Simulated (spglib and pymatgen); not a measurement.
# Li2MnF6: one structure

```cif
data_F18Li6Mn3
_chemical_formula_sum 'Li6 Mn3 F18'
_space_group_name_H-M_alt 'P-3m1'
_space_group_IT_number 164
_space_group_name_Hall '-P 3 2"'
_cell_length_a 8.69150
_cell_length_b 8.69150
_cell_length_c 4.48318
_cell_angle_alpha 90.000
_cell_angle_beta 90.000
_cell_angle_gamma 120.000
loop_
_atom_site_label
_atom_site_type_symbol
_atom_site_symmetry_multiplicity
_atom_site_Wyckoff_symbol
_atom_site_fract_x
_atom_site_fract_y
_atom_site_fract_z
_atom_site_occupancy
Li1 Li 6 g 0.00000 0.34305 0.00000 1
Mn1 Mn 2 d 0.33333 0.66667 0.49093 1
Mn2 Mn 1 a 0.00000 0.00000 0.00000 1
F1 F 6 i 0.10461 0.20922 0.21567 1
F2 F 6 i 0.46534 0.23267 0.27390 1
F3 F 6 i 0.13042 0.56521 0.25109 1
```

Q: List the strongest reflections for Cu Kα radiation (λ = 1.54184 Å).

A: Simulated powder pattern, Cu Kα, λ = 1.54184 Å (kinematic, ideal powder, no thermal factors, no anomalous dispersion; the 30 strongest lines at most, above 1 %, up to 2θ = 90°):

```tsv
2θ (°)	d (Å)	I/Imax (%)	hkl
20.44	4.346	100	(1 1 -2 0)
23.09	3.852	72	(0 1 -1 1)+(1 0 -1 1)
28.61	3.120	12	(1 1 -2 1)
31.03	2.882	26	(2 0 -2 1)+(0 2 -2 1)
37.44	2.402	20	(1 2 -3 1)+(2 1 -3 1)
40.23	2.242	2.7	(0002)
41.23	2.189	70	(3 0 -3 1)+(0 3 -3 1)
41.56	2.173	3.6	(2 2 -4 0)
45.53	1.992	8.7	(1 1 -2 2)
46.44	1.955	2.9	(2 2 -4 1)
48.08	1.893	12	(3 1 -4 1)+(1 3 -4 1)
52.76	1.735	2.8	(4 0 -4 1)+(0 4 -4 1)
54.93	1.672	41	(0 3 -3 2)+(3 0 -3 2)
55.98	1.643	5.1	(4 1 -5 0)
57.16	1.611	9.1	(2 3 -5 1)+(3 2 -5 1)
59.22	1.560	11	(2 2 -4 2)
59.98	1.542	5.6	(4 1 -5 1)+(1 4 -5 1)
64.31	1.449	23	(3 3 -6 0)
69.30	1.356	5.0	(4 2 -6 1)+(2 4 -6 1)
71.16	1.325	8.4	(4 1 -5 2)+(1 4 -5 2)
71.28	1.323	6.8	(1 2 -3 3)+(2 1 -3 3)
73.11	1.294	3.4	(5 1 -6 1)+(1 5 -6 1)
73.80	1.284	6.2	(0 3 -3 3)+(3 0 -3 3)
78.75	1.215	2.5	(3 1 -4 3)+(1 3 -4 3)
79.30	1.208	4.8	(0 6 -6 1)+(6 0 -6 1)
79.53	1.205	4.7	(5 2 -7 0)
80.53	1.193	3.2	(3 4 -7 1)+(4 3 -7 1)
82.41	1.170	2.5	(0 4 -4 3)+(4 0 -4 3)
86.92	1.121	2.4	(0004)
89.53	1.095	7.5	(6 0 -6 2)+(0 6 -6 2)
```

Coordinates from mp-17754 of the Materials Project (computed, not measured). Analysis: spglib and pymatgen, 0.01 Å.
